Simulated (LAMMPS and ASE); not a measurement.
Interatomic potentials scored against PBE on 6 thermal frames of Al13Cu3 melt or glass, 64 atoms, from CHGNet MD at 890 K and 0 GPa (started from the melt; by its diffusion the run was liquid).

Reference: DFT, PBE, plane waves, the unnamed code's default PAW set, run with the unnamed code at one k-point, whose own sampling error enters the misses (most for metals); rms force 0.65 eV/Å, static pressure 0.0 GPa, which carries the basis error of a finite cutoff. Potentials ran in LAMMPS and ASE. The frames were drawn by MD with CHGNet 0.3.0, so they lie where that potential goes, which can favour it. The MPtrj networks were trained on PBE and PBE+U, and their training set holds relaxations of crystals, many of these compositions among them. Potentials trained on another functional, or fitted to measurement, also carry the gap between that and the reference.

- CHGNet 0.3.0: CHGNet 0.3.0, trained on MPtrj (PBE and PBE+U)
- SevenNet-l3i5: SevenNet-l3i5, trained on MPtrj
- EMT: effective-medium theory as shipped with ASE
- EAM-type AlCu.eam.alloy: classical MD, LAMMPS pair style eam/alloy, file AlCu.eam.alloy
- EAM-type AlCu.adp: classical MD, LAMMPS pair style adp, file AlCu.adp
- CHGNet r2SCAN: CHGNet transfer-learned on r2SCAN data
- bond-order AlCu.bop.table: classical MD, LAMMPS pair style bop, file AlCu.bop.table
- SevenNet-0: SevenNet-0, trained on MPtrj
- MEAM AlSiMgCuFe.meam: classical MD, LAMMPS pair style meam, file AlSiMgCuFe.meam

### Question
Which of these can stand in for the reference forces here, and which do worse than predicting no force at all?

### Answer
Best of all: SevenNet-l3i5, 19 % of the rms force. Best of those that run as cheap classical or fitted potentials: EAM-type AlCu.eam.alloy, 46 %. Within 20 %: SevenNet-l3i5. Worse than zero force: none. All, as per cent of the rms force: SevenNet-l3i5 19, SevenNet-0 21, CHGNet 0.3.0 22, EAM-type AlCu.eam.alloy 46, CHGNet r2SCAN 49, EMT 51, bond-order AlCu.bop.table 61, EAM-type AlCu.adp 81, MEAM AlSiMgCuFe.meam 90.
